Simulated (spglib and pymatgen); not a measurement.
Space group P4₂/mnm (No. 136); a = b = 7.6536 Å, c = 6.9833 Å, α = β = γ = 90.00°

```tsv
atom	site	symmetry	x	y	z
Zr	4d	-4..	0.0000	0.5000	0.2500
Zr	4f	m.2m	0.1586	0.1586	0.0000
Zr	4g	m.2m	0.1972	0.1972	0.5000
Al	8j	..m	0.3792	0.3792	0.2158
```

Task: Which lines does a powder of this crystal give with neutron radiation (λ = 1.5401 Å)?

Result: Simulated powder pattern, neutron, λ = 1.5401 Å (kinematic, ideal powder, no thermal factors, coherent scattering alone; the 30 strongest lines at most, above 1 %, up to 2θ = 90°):

```csv
2θ (°),d (Å),I/Imax (%),hkl
26.00,3.423,12,(210)
30.43,2.934,16,(112)
33.07,2.706,26,(220)
34.74,2.579,73,(202)
36.73,2.444,100,(212)
37.10,2.420,66,(310)
39.36,2.287,13,(311)
42.54,2.123,8.7,(320)
49.02,1.856,21,(410)
52.35,1.746,23,(004)
56.05,1.639,28,(412)
57.43,1.603,33,(332)
59.36,1.555,9.8,(214)
60.15,1.537,8.7,(422)
63.33,1.467,17,(224)
65.89,1.416,44,(314)
67.89,1.379,37,(512)
69.38,1.353,14,(440)
71.60,1.316,19,(522)
71.84,1.313,11,(530)
74.04,1.279,19,(433)+(503)
74.27,1.276,10,(600)
74.53,1.272,21,(414)
75.24,1.262,7.8,(442)
78.11,1.222,8.8,(424)
79.07,1.210,9.3,(315)
80.45,1.192,8.4,(621)
84.67,1.143,21,(622)
87.51,1.114,18,(206)
88.67,1.102,17,(216)
```

Structure: Materials Project mp-13470, relaxed with DFT. Worked out with spglib and pymatgen to 0.01 Å.
